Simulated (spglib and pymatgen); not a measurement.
This cell was written in a non-standard basis with a shifted origin.

```cif
data_CHf2N
_chemical_formula_sum 'C1 Hf2 N1'
_space_group_name_H-M_alt 'P 1'
_space_group_IT_number 1
_cell_length_a 5.60321
_cell_length_b 10.72923
_cell_length_c 6.47021
_cell_angle_alpha 138.915
_cell_angle_beta 125.259
_cell_angle_gamma 16.780
loop_
_space_group_symop_operation_xyz
  'x, y, z'
loop_
_atom_site_label
_atom_site_type_symbol
_atom_site_fract_x
_atom_site_fract_y
_atom_site_fract_z
_atom_site_occupancy
C1 C 0.38682 0.06081 0.04845 1
Hf1 Hf 0.88953 0.06081 0.79709 1
Hf2 Hf 0.88411 0.06081 0.29980 1
N1 N 0.38682 0.06081 0.54845 1
```

Problem. Find the space group, the conventional cell and the occupied Wyckoff positions.

Solution. Trigonal, point group -3m, Pearson symbol hR4; the primitive cell holds 4 atoms. Sites, in one of the equivalent choices of origin:

Space group R-3m, hexagonal axes (No. 166); a = b = 3.235 Å, c = 15.848 Å, α = β = 90.00°, γ = 120.00°

| atom | site | symmetry | x | y | z |
|---|---|---|---|---|---|
| Hf | 6c | 3m | 0.0000 | 0.0000 | 0.2514 |
| C | 3a | -3m | 0.0000 | 0.0000 | 0.0000 |
| N | 3b | -3m | 0.0000 | 0.0000 | 0.5000 |

Coordinates from mp-1223850 of the Materials Project (computed, not measured). Analysis: spglib and pymatgen, 0.01 Å.
